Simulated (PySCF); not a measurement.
Gas-phase reaction: 6 SiH2Cl = 2 H3SiSiCl3 + Si2H6

Energies from PySCF, thermal terms from the rigid-rotor harmonic-oscillator model, ideal gas at 1 bar. † marks an energy on the PBE0/def2-TZVP geometry and frequencies; other levels use their own. 6-31G* has spherical d functions here. Open shells (unrestricted): SiH2Cl (multiplicity 2); the rest are closed-shell singlets. B3LYP is the form with VWN-RPA correlation. SiH2Cl, H3SiSiCl3: computed as isolated molecules; such fragments, hydroxides, amides, oligomers or adducts are transient or little studied in the gas. The harmonic model lacks anharmonicity and excited electronic states, which grow with temperature; levels with a mode under 35 cm⁻¹ are left out. Internal rotation in H3SiSiCl3, Si2H6 is treated as a harmonic vibration of one conformer, which makes the entropy rough.

ΔH° and ΔS° at 298 K: B3LYP/def2-TZVP† -891 kJ, -546 J/K; BLYP/def2-TZVP† -856 kJ, -546 J/K; HF/6-31G* -702 kJ, -560 J/K; HF/def2-TZVP† -693 kJ, -546 J/K; PBE/def2-SVP -943 kJ, -544 J/K.

Problem. With the heat capacities included, give log10 K (1 bar) at 500, 1000, 1600, 1800, 2000 K from B3LYP/def2-TZVP†, BLYP/def2-TZVP†, HF/6-31G*, HF/def2-TZVP†, PBE/def2-SVP.

Solution. 
| T (K) | B3LYP/def2-TZVP† | BLYP/def2-TZVP† | HF/6-31G* | HF/def2-TZVP† | PBE/def2-SVP |
|---|---|---|---|---|---|
| 500 | 64.8 | 61.1 | 44.3 | 44.1 | 70.3 |
| 1000 | 19.0 | 17.2 | 8.4 | 8.7 | 21.8 |
| 1600 | 2.4 | 1.2 | -4.6 | -4.1 | 4.2 |
| 1800 | -0.6 | -1.6 | -6.9 | -6.4 | 1.0 |
| 2000 | -3.0 | -3.9 | -8.7 | -8.2 | -1.6 |
